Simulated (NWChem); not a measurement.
# C$_{2}$H$_{8}$AlO cation, singlet

```xyz
12

Al     0.0000     0.0000     0.1840
C      1.8565     0.0005     0.7250
H      1.9314     0.0015     1.8185
H      2.3930     0.8858     0.3610
H      2.3928    -0.8857     0.3626
C     -1.8565    -0.0005     0.7250
H     -2.3930    -0.8858     0.3610
H     -2.3928     0.8857     0.3626
H     -1.9314    -0.0015     1.8185
O      0.0000     0.0000    -1.7566
H      0.7973     0.0006    -2.3205
H     -0.7973    -0.0006    -2.3205
```
Atoms are numbered in this order, from 1.

Program: NWChem. Pople sets run with spherical d functions. Low-valent species are run as closed-shell singlets; no triplet was tried in these runs. All runs use the structure optimised with B3LYP/6-31G* (spherical d). Vzz is the largest principal value of the second derivative of the potential at the nucleus (NWChem prints the opposite sign); η is the asymmetry. Non-relativistic.

```
level               Vzz Al1 (a.u.)  η Al1  Vzz O10 (a.u.)  η O10
------------------  --------------  -----  --------------  -----
CAM-B3LYP/def2-SVP          -1.352   0.41          -1.716   0.54
PBE0/6-31G*                 -1.258   0.41          -1.674   0.52
PBE0/def2-SVP                    ?   0.40          -1.726   0.53
```

Task: Some entries are withheld; supply them.

Result: 
- PBE0/def2-SVP, Vzz Al1 (a.u.): -1.316
